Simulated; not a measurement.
**Pt(111) / 1 layer Ag(111) / Pt(111): resistance against film thickness**

Aim: what a thin film of another metal adds to the resistance, first Pt(111) / 1 layer Ag(111) / Pt(111).

Program: an electronic-structure code. Level of theory: plane-wave DFT, LDA, PAW files; ballistic transport by layer matching (Landauer), zero bias. Results are calculated unless marked as measured.

This is a report of a sequence of runs, with most program output left out.

## 1. Starting point

The cell holds 9 atoms: 8 Pt and 1 Ag. Its edges and angles: a = 2.773 Å, b = 2.773 Å, c = 20.675 Å, α = 90.0°, β = 90.0°, γ = 120.0°. It derives from Pt and Ag. Regions: lead, 8 atoms (8 Pt); films, 1 atom (1 Ag). The structure is stacked along c, and the current runs across the ab planes.

## 2. With 1 layer

The film is laid into the lead at the lead's in-plane lattice, and the cell closes on the lead's own image. The mesh across the current, 30×30, is finer than the density's, because channels open and close sharply across the zone. Energies from -1 to 1 eV in steps of 0.036 eV cover the slope of the Fermi function at 300 K, so the program can form a conductance.

input.yaml

```yaml
crystal:
  lattice:
    - [2.7731313745, 0.0, 0.0]
    - [-1.3865656872, 2.4016022183, 0.0]
    - [0.0, 0.0, 20.6751230654]
  atoms:
    - { symbol: Pt, position: [0.0, 0.0, 0.0547578914] }
    - { symbol: Pt, position: [0.3333333333, 0.6666666667, 0.1642736741] }
    - { symbol: Pt, position: [0.6666666667, 0.3333333333, 0.2737894568] }
    - { symbol: Pt, position: [0.0, 0.0, 0.3833052396] }
    - { symbol: Ag, position: [0.3333333333, 0.6666666667, 0.5] }
    - { symbol: Pt, position: [0.6666666667, 0.3333333333, 0.6166947604] }
    - { symbol: Pt, position: [0.0, 0.0, 0.7262105432] }
    - { symbol: Pt, position: [0.3333333333, 0.6666666667, 0.8357263259] }
    - { symbol: Pt, position: [0.6666666667, 0.3333333333, 0.9452421086] }
kpoints:
  mp_grid: { grid: [15, 15, 2] }
hamiltonian:
  xc: lda
scf:
  occupations: { method: fermi_dirac, width: 0.1 }
output:
  transmission: { leads: [[0, 1]], kmesh: [30, 30], e_range: [-1.0, 1.0], de: 0.036 }
  write_potential: true
  write_density: true
  volumetric_format: npy
  elf: true
```

Run with:

```bash
$ dft run input.yaml --threads 4 --pin off --max-ram 8192MiB --backend cpu --events-out ev --progress --plain --runs-dir out
```

It took 93 s on 4 threads of Arm Neoverse V2, shared host; peak memory 0.85 GiB.

Numbers from this step:

- free energy: -105418.1735 eV
- energy at zero smearing: -105417.9570 eV
- Fermi energy: 22.20 eV
- cell area: 6.660 Å²
- step of the lead's potential: 3.7 meV
- ballistic conductance of the lead: 2.01e15 S/m²
- estimated errors of the lead's conductance: 0, 2.8, 2.9 % (band edges, k-mesh, distance from neutral)
- lead conductance per cell: 1.730 G₀
- conductance of the junction: 7.11e14 S/m²
- junction conductance per cell: 0.6107 G₀
- estimated errors of the junction's conductance: 0.2, 0.5, 3, 2.3, 2.4 % (energy step, band edges, k-mesh, leads' steps, distance from neutral)
- area resistance that the stack adds (contact term taken off, spin by spin): 0.9107 fΩ m²

Per spin. Transmission, zone mean against energy, zero at the Fermi level:

```
energy (eV)  transmission, zone mean
     -1.000                    0.711
     -0.928                    0.704
     -0.856                    0.712
     -0.784                    0.763
     -0.712                    0.780
     -0.676                    0.791
     -0.604                    0.817
     -0.532                    0.804
     -0.460                    0.796
     -0.388                    0.776
     -0.316                    0.788
     -0.244                    0.779
     -0.172                    0.758
     -0.100                    0.690
     -0.028                    0.634
      0.008                    0.610
      0.080                    0.535
      0.152                    0.508
      0.224                    0.502
      0.296                    0.498
      0.368                    0.510
      0.440                    0.507
      0.512                    0.525
      0.584                    0.543
      0.656                    0.561
      0.692                    0.563
      0.764                    0.582
      0.836                    0.597
      0.908                    0.601
      0.980                    0.618
```

Per spin. The open channels, zone mean, lead by energy, zero at the Fermi level:

```
energy (eV)  open channels, zone mean, lead
     -1.000                            1.57
     -0.892                            1.53
     -0.820                            1.61
     -0.712                            1.63
     -0.640                            1.65
     -0.532                            1.77
     -0.424                            1.72
     -0.352                            1.80
     -0.244                            2.00
     -0.136                            2.06
     -0.064                            1.90
      0.008                            1.71
      0.044                            1.60
      0.116                            1.40
      0.224                            1.18
      0.332                            0.95
      0.404                           0.877
      0.512                           0.623
      0.620                           0.657
      0.692                           0.683
      0.800                           0.737
      0.872                           0.683
      0.980                           0.697
```

Transmission over k1 and k2. At 0.0080 eV from the Fermi level.

Values, 12 rows by 16 columns, each cell a mean:
```
0.808 0.885 0.659 0.510 0.502 0.484 0.547 0.810 0.772 0.464 0.147 0.143 0.248 0.199 0.113 0.082
0.759 0.601 0.948 0.899 0.711 0.685 0.820 0.936 0.960 0.626 0.526 0.186 0.097 0.023 0.096 0.174
0.477 0.503 0.853 0.938 0.893 0.826 0.822 0.875 0.949 0.876 0.544 0.468 0.299 0.109 0.097 0.267
0.529 0.375 0.713 0.848 0.836 0.800 0.728 0.752 0.845 0.824 0.781 0.476 0.469 0.386 0.100 0.160
0.825 0.453 0.834 0.846 0.779 0.706 0.647 0.586 0.671 0.709 0.791 0.836 0.760 0.551 0.615 0.191
0.782 0.808 0.960 0.937 0.863 0.756 0.631 0.542 0.432 0.615 0.742 0.852 0.935 0.935 0.875 0.685
0.524 0.800 0.737 0.873 0.884 0.802 0.692 0.580 0.558 0.566 0.645 0.760 0.851 0.919 0.853 0.744
0.461 0.143 0.525 0.551 0.610 0.839 0.796 0.736 0.704 0.647 0.714 0.761 0.812 0.848 0.571 0.551
0.343 0.143 0.135 0.331 0.478 0.465 0.829 0.878 0.871 0.773 0.776 0.849 0.881 0.864 0.444 0.572
0.395 0.175 0.020 0.102 0.273 0.522 0.541 0.916 0.963 0.870 0.846 0.854 0.925 0.965 0.776 0.468
0.527 0.071 0.091 0.082 0.144 0.120 0.572 0.835 0.926 0.726 0.569 0.450 0.653 0.730 0.874 0.797
0.498 0.421 0.392 0.345 0.303 0.331 0.399 0.611 0.762 0.782 0.635 0.529 0.473 0.559 0.814 0.805
```
Columns: k1 (b1) from -0.5 to 0.467; rows upwards: k2 (b2) from -0.5 to 0.467.

Open channels over k1 and k2. At 0.0080 eV from the Fermi level.

Ten even steps from '_' (0.00) to '@' (3.00), each cell a mean:
```
@@@@##**++++**##@@####**++++**@@@@**----++++**@@****++----++
****%%%%**++**%%********++++%%@@****++------**======++------
****--@@##******--------****####@@==**++++--**______..++--++
****==**********==--------**********==********==..____--****
****%%************--------==************%%****%%++::__--**%%
**@@@@------********--------********----==%%@@##****++++**##
****@@----------++****==----******----------####****==----**
****##++----------==****++--******------------##******----==
****--****------------++++--==**++----------==****==++**====
%%**==%%******==========--******==--========**************%%
##@@@@@@****************++********++****************##@@@@@@
@@@@****%%********++++++++--++******--++++++++++******@@++**
**====**++==****==----------++**====++++--------====****--**
**------**++****------------****++--****++------------******
****----++****%%++----------******----++****==----------@@**
****++++++******@@##------++******------==****++++------@@%%
**@@**--__--**@@####%%************----------************@@##
******--____..++********++**********--------++**********++**
****==++______..**==****++==%%******++--------********%%--**
**------++------**------++****@@@@++++**======##**++%%@@##**
%%==----==****%%**====----**%%@@**====**%%%%@@%%**====**%%%%
##@@++++******##******++++**@@##@@**********##************@@
```
Columns: k1 (b1) from -0.5 to 0.467; rows upwards: k2 (b2) from -0.5 to 0.467.

Electrostatic potential energy in the ca plane at fractional y = 0.667, with atoms of Pt and Ag within 0.2 Å of it. With pseudopotentials it is smooth inside the atoms' cores, unlike the true potential.

Values in eV, 5 rows by 16 columns, each cell a mean:
```
 -1  22  20  22  -1  14   5   7  24  22  23   0  13   7   5  23
  9  20   3  20   8  18  13  14  20  10  22   9  17  14  13  17
 22   7 -34   8  21  24  23  23   9 -13  17  22  24  23  22  -5
 23   3 -37   5  23  25  24  24   7 -17  15  23  24  24  23  -9
 14  16 -12  17  15  21  17  17  17   2  21  15  20  17  16  10
```
Columns run along c (16.0 Å, from fractional 0.05 to 0.83 of the cell; values clipped at the 3rd and 97th percentile), rows up along a (2.8 Å). Atoms in or near the plane, at fractional coordinates: Pt at (0.16, 0.33), Ag at (0.50, 0.33).

ELF in the ca plane at fractional y = 0.667, with atoms of Pt and Ag within 0.2 Å of it. It is the smooth field of the valence electrons, not physical close to the nuclei.

Ten even steps from '0' (0.13) to '9' (0.78), each cell a mean:
```
44211122111344222244321000000124432223442111
44211122111344222234321000000124432223442111
32211243211233211223211013210123321112322113
21112577421112100112110146631012211011211136
11113788621111000012110379951011110001111147
11113788621111000012110379951012110001111147
21113677521111100112110257641012211011211136
32212344211222211223210023310122221112322123
```
Columns run along c (16.0 Å, from fractional 0.05 to 0.83 of the cell), rows up along a (2.8 Å). Atoms in or near the plane, at fractional coordinates: Pt at (0.16, 0.33), Ag at (0.50, 0.33).

Valence density in the ca plane at fractional y = 0.667, with atoms of Pt and Ag within 0.2 Å of it. It is the smooth field of the valence electrons, not physical close to the nuclei.

Values in e/Å³, 5 rows by 16 columns, each cell a mean:
```
 2  0  0  0  2  1  1  1  0  0  0  1  1  1  1  0
 1  0  1  0  1  1  1  1  0  1  0  1  1  1  1  1
 0  1  7  1  0  0  0  0  2  9  1  0  0  0  0  2
 0  2  9  1  0  0  0  0  2 12  1  0  0  0  0  3
 1  1  3  1  1  0  1  1  1  3  0  1  0  1  1  1
```
Columns run along c (16.0 Å, from fractional 0.05 to 0.83 of the cell), rows up along a (2.8 Å). Atoms in or near the plane, at fractional coordinates: Pt at (0.16, 0.33), Ag at (0.50, 0.33).

The lead's potential steps by 3.7 meV from period to period, small in itself. The program estimates the junction's conductance to 3 % from the k-mesh, 2.4 % from the leads' distance from neutral and 2.3 % from their steps.

By hand: 1/G − 1/G_lead = 1/0.7105 − 1/2.013 = 0.911 fΩ m² with G in 10¹⁵ S/m².

## 3. With 3 layers, k-mesh 15×15×1, film layers 3

The stack now holds 3 film layers; the k-mesh follows the cell, and the energies span -0.27 to 0.27 eV.

System of this step: Pt(111) / 3 layers Ag(111) / Pt(111). The cell holds 11 atoms: 8 Pt and 3 Ag. Its edges and angles: a = 2.773 Å, b = 2.773 Å, c = 25.847 Å, α = 86.9°, β = 93.1°, γ = 120.0°. It derives from Pt and Ag. Regions: lead, 8 atoms (8 Pt); films, 3 atoms (3 Ag). The structure is stacked along c, and the current runs across the ab planes.

input.yaml

```yaml
crystal:
  lattice:
    - [2.7731313745, 0.0, 0.0]
    - [-1.3865656872, 2.4016022183, 0.0]
    - [-1.3865656872, 0.8005340728, 25.7973326248]
  atoms:
    - { symbol: Pt, position: [0.0146284651, 0.9853715349, 0.0438853954] }
    - { symbol: Pt, position: [0.3772187287, 0.6227812713, 0.1316561862] }
    - { symbol: Pt, position: [0.7398089924, 0.2601910076, 0.2194269771] }
    - { symbol: Pt, position: [0.102399256, 0.897600744, 0.3071977679] }
    - { symbol: Ag, position: [0.4669073696, 0.5330926304, 0.4007221089] }
    - { symbol: Ag, position: [0.8333333333, 0.1666666667, 0.5] }
    - { symbol: Ag, position: [0.199759297, 0.800240703, 0.5992778911] }
    - { symbol: Pt, position: [0.5642674107, 0.4357325893, 0.6928022321] }
    - { symbol: Pt, position: [0.9268576743, 0.0731423257, 0.7805730229] }
    - { symbol: Pt, position: [0.2894479379, 0.7105520621, 0.8683438138] }
    - { symbol: Pt, position: [0.6520382015, 0.3479617985, 0.9561146046] }
kpoints:
  mp_grid: { grid: [15, 15, 1] }
hamiltonian:
  xc: lda
scf:
  occupations: { method: fermi_dirac, width: 0.1 }
output:
  transmission:
    leads: [[0, 1]]
    kmesh: [30, 30]
    e_range: [-0.27, 0.27]
    de: 0.036
  write_potential: true
  write_density: true
  volumetric_format: npy
```

Run time: 2.2 min. Hardware: 4 threads; peak memory 1.2 GiB.

This step gave:

| Quantity | Value |
| --- | --- |
| free energy | -120334.3659 eV |
| energy at zero smearing | -120334.1448 eV |
| Fermi energy | 21.15 eV |
| step of the lead's potential | 4.7 meV |
| ballistic conductance of the lead | 2.02e15 S/m² |
| estimated errors of the lead's conductance | 0, 2.8, 2.8 % (band edges, k-mesh, distance from neutral) |
| lead conductance per cell | 1.732 G₀ |
| conductance of the junction | 5.68e14 S/m² |
| junction conductance per cell | 0.4878 G₀ |
| estimated errors of the junction's conductance | 0.1, 0.6, 4.6, 38.9, 0.2 % (energy step, band edges, k-mesh, leads' steps, distance from neutral) |
| area resistance that the stack adds (contact term taken off, spin by spin) | 1.266 fΩ m² |

Per spin. Transmission, zone mean against energy, zero at the Fermi level:

```
energy (eV)  transmission, zone mean
     -0.270                    0.496
     -0.234                    0.513
     -0.198                    0.510
     -0.162                    0.505
     -0.126                    0.505
     -0.090                    0.488
     -0.054                    0.489
     -0.018                    0.492
      0.018                    0.487
      0.054                    0.483
      0.090                    0.489
      0.126                    0.512
      0.162                    0.505
      0.198                    0.481
      0.234                    0.467
      0.270                    0.464
```

The conductance of the junction is 5.7e14 S/m², 20 % under the 7.1e14 S/m² of the last finished run. The estimate from the leads' steps, 39 %, is larger still.

## 4. With 5 layers, k-mesh 15×15×1, film layers 5

The stack now holds 5 film layers; the k-mesh follows the cell, and the energies span -0.27 to 0.27 eV.

System of this step: Pt(111) / 5 layers Ag(111) / Pt(111). The cell holds 13 atoms: 8 Pt and 5 Ag. Its edges and angles: a = 2.773 Å, b = 2.773 Å, c = 30.961 Å, α = 92.6°, β = 87.4°, γ = 120.0°. It derives from Pt and Ag. Regions: lead, 8 atoms (8 Pt); films, 5 atoms (5 Ag). The structure is stacked along c, and the current runs across the ab planes.

input.yaml, the sections that differ from step 3:

```yaml
crystal:
  lattice:
    - [2.7731313745, 0.0, 0.0]
    - [-1.3865656872, 2.4016022183, 0.0]
    - [1.3865656872, -0.8005340728, 30.9195421842]
  atoms:
    - { symbol: Pt, position: [0.9877949234, 0.0122050766, 0.0366152298] }
    - { symbol: Pt, position: [0.2967181035, 0.7032818965, 0.1098456894] }
    - { symbol: Pt, position: [0.6056412836, 0.3943587164, 0.1830761491] }
    - { symbol: Pt, position: [0.9145644638, 0.0854355362, 0.2563066087] }
    - { symbol: Ag, position: [0.2218875097, 0.7781124903, 0.3343374708] }
    - { symbol: Ag, position: [0.5276104215, 0.4723895785, 0.4171687354] }
    - { symbol: Ag, position: [0.8333333333, 0.1666666667, 0.5] }
    - { symbol: Ag, position: [0.1390562451, 0.8609437549, 0.5828312646] }
    - { symbol: Ag, position: [0.4447791569, 0.5552208431, 0.6656625292] }
    - { symbol: Pt, position: [0.7521022029, 0.2478977971, 0.7436933913] }
    - { symbol: Pt, position: [0.061025383, 0.938974617, 0.8169238509] }
    - { symbol: Pt, position: [0.3699485631, 0.6300514369, 0.8901543106] }
    - { symbol: Pt, position: [0.6788717433, 0.3211282567, 0.9633847702] }
# kpoints, hamiltonian, scf, output: as in step 3
```

Wall time 3.4 min (4 threads); peak memory 1.6 GiB.

This step gave:

| Quantity | Value |
| --- | --- |
| free energy | -135250.5358 eV |
| energy at zero smearing | -135250.3090 eV |
| Fermi energy | 20.46 eV |
| step of the lead's potential | 3.7 meV |
| lead conductance per cell | 1.733 G₀ |
| conductance of the junction | 5.32e14 S/m² |
| junction conductance per cell | 0.4571 G₀ |
| estimated errors of the junction's conductance | 0.5, 0.2, 4, 2.4, 0.7 % (energy step, band edges, k-mesh, leads' steps, distance from neutral) |
| area resistance that the stack adds (contact term taken off, spin by spin) | 1.385 fΩ m² |

Per spin. Transmission, zone mean against energy, zero at the Fermi level:

```
energy (eV)  transmission, zone mean
     -0.270                    0.492
     -0.234                    0.503
     -0.198                    0.500
     -0.162                    0.494
     -0.126                    0.488
     -0.090                    0.468
     -0.054                    0.458
     -0.018                    0.466
      0.018                    0.454
      0.054                    0.442
      0.090                    0.439
      0.126                    0.444
      0.162                    0.470
      0.198                    0.512
      0.234                    0.469
      0.270                    0.464
```

The conductance of the junction is 5.3e14 S/m², 6.3 % under the 5.7e14 S/m² of the last finished run, no more than the error estimates, leads' steps apart, of 4.6 and 4 % together.

## 5. With 7 layers, k-mesh 15×15×1, film layers 7

The stack now holds 7 film layers; the k-mesh follows the cell, and the energies span -0.27 to 0.27 eV.

System of this step: Pt(111) / 7 layers Ag(111) / Pt(111). The cell holds 15 atoms: 8 Pt and 7 Ag. Cell: a = 2.773 Å, b = 2.773 Å, c = 36.042 Å, α = 90.0°, β = 90.0°, γ = 120.0°. It derives from Pt and Ag. Regions: lead, 8 atoms (8 Pt); films, 7 atoms (7 Ag). The structure is stacked along c, and the current runs across the ab planes.

input.yaml, the sections that differ from step 4:

```yaml
crystal:
  lattice:
    - [2.7731313745, 0.0, 0.0]
    - [-1.3865656872, 2.4016022183, 0.0]
    - [0.0, 0.0, 36.0417517436]
  atoms:
    - { symbol: Pt, position: [0.0, 0.0, 0.0314115183] }
    - { symbol: Pt, position: [0.3333333333, 0.6666666667, 0.0942345548] }
    - { symbol: Pt, position: [0.6666666667, 0.3333333333, 0.1570575913] }
    - { symbol: Pt, position: [0.0, 0.0, 0.2198806278] }
    - { symbol: Ag, position: [0.3333333333, 0.6666666667, 0.2868218395] }
    - { symbol: Ag, position: [0.6666666667, 0.3333333333, 0.3578812263] }
    - { symbol: Ag, position: [0.0, 0.0, 0.4289406132] }
    - { symbol: Ag, position: [0.3333333333, 0.6666666667, 0.5] }
    - { symbol: Ag, position: [0.6666666667, 0.3333333333, 0.5710593868] }
    - { symbol: Ag, position: [0.0, 0.0, 0.6421187737] }
    - { symbol: Ag, position: [0.3333333333, 0.6666666667, 0.7131781605] }
    - { symbol: Pt, position: [0.6666666667, 0.3333333333, 0.7801193722] }
    - { symbol: Pt, position: [0.0, 0.0, 0.8429424087] }
    - { symbol: Pt, position: [0.3333333333, 0.6666666667, 0.9057654452] }
    - { symbol: Pt, position: [0.6666666667, 0.3333333333, 0.9685884817] }
# kpoints, hamiltonian, scf, output: as in step 4
```

It took 73 s on 4 threads; peak memory 1.4 GiB.

Numbers from this step:

| Property | Result |
| --- | --- |
| free energy | -150166.7065 eV |
| energy at zero smearing | -150166.4717 eV |
| Fermi energy | 19.95 eV |
| step of the lead's potential | 4.3 meV |
| estimated errors of the lead's conductance | 0, 2.8, 2.7 % (band edges, k-mesh, distance from neutral) |
| conductance of the junction | 5.16e14 S/m² |
| junction conductance per cell | 0.4432 G₀ |
| estimated errors of the junction's conductance | 0.4, 0.2, 4, 2.1, 1.1 % (energy step, band edges, k-mesh, leads' steps, distance from neutral) |
| area resistance that the stack adds (contact term taken off, spin by spin) | 1.444 fΩ m² |

Per spin. The transmission, zone mean by energy, zero at the Fermi level:

```
energy (eV)  transmission, zone mean
     -0.270                    0.533
     -0.234                    0.533
     -0.198                    0.515
     -0.162                    0.510
     -0.126                    0.498
     -0.090                    0.479
     -0.054                    0.451
     -0.018                    0.444
      0.018                    0.440
      0.054                    0.430
      0.090                    0.449
      0.126                    0.433
      0.162                    0.454
      0.198                    0.458
      0.234                    0.483
      0.270                    0.479
```

The conductance of the junction is 5.2e14 S/m², 3.0 % under the 5.3e14 S/m² of the last finished run, within the error estimates, leads' steps apart, of 4 and 4 %.

(Continued in part 2 of 2.)

[Logs are printed without paths, hosts, clocks, repeated set-up lines and the standing remarks that a program may print on its own settings, such as how far it seeks lower states.]

[Hosts, paths, dates, database ids (printed as entryN), source tags and the programs' standing remarks are cut or masked in the printed files.]
